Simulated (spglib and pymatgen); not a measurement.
Space group P6₃mc (No. 186); a = b = 10.250 Å, c = 7.969 Å, α = β = 90.00°, γ = 120.00°

```json
[
 {"atom": "K", "site": "6c", "symmetry": ".m.", "x": "0.2935", "y": "0.1468", "z": "0.0435"},
 {"atom": "K", "site": "6c", "symmetry": ".m.", "x": "0.5281", "y": "0.0562", "z": "0.3675"},
 {"atom": "Mn", "site": "2b", "symmetry": "3m.", "x": "0.3333", "y": "0.6667", "z": "0.2513"},
 {"atom": "Se", "site": "2b", "symmetry": "3m.", "x": "0.6667", "y": "0.3333", "z": "0.0758"},
 {"atom": "Se", "site": "6c", "symmetry": ".m.", "x": "0.1948", "y": "0.3897", "z": "0.1509"}
]
```

The cell is strained by -2 % along [100]; perpendicular directions and fractional coordinates are kept.

**Question.** Which space group has the crystal after this change?

**Answer.** Orthorhombic, point group mm2 (order 4, from 12), Pearson symbol oS44. (No energy is implied.) Sites in one of the equivalent settings:

Space group Cmc2₁ (No. 36); a = 10.0447 Å, b = 17.7529 Å, c = 7.9693 Å, α = 90.00°, β = 90.00°, γ = 90.00°

```json
[
 {"atom": "K", "site": "4a", "symmetry": "m..", "x": "0.0000", "y": "0.1468", "z": "0.5435"},
 {"atom": "K", "site": "8b", "symmetry": "1", "x": "0.2202", "y": "0.0734", "z": "0.0435"},
 {"atom": "K", "site": "4a", "symmetry": "m..", "x": "0.0000", "y": "0.5281", "z": "0.3675"},
 {"atom": "K", "site": "8b", "symmetry": "1", "x": "0.2921", "y": "0.2360", "z": "0.3675"},
 {"atom": "Mn", "site": "4a", "symmetry": "m..", "x": "0.0000", "y": "0.3333", "z": "0.2513"},
 {"atom": "Se", "site": "4a", "symmetry": "m..", "x": "0.0000", "y": "0.6667", "z": "0.0758"},
 {"atom": "Se", "site": "4a", "symmetry": "m..", "x": "0.0000", "y": "0.1948", "z": "0.1509"},
 {"atom": "Se", "site": "8b", "symmetry": "1", "x": "0.2078", "y": "0.4026", "z": "0.1509"}
]
```

Coordinates from mp-18481 of the Materials Project (computed, not measured). Analysis: spglib and pymatgen, 0.01 Å.
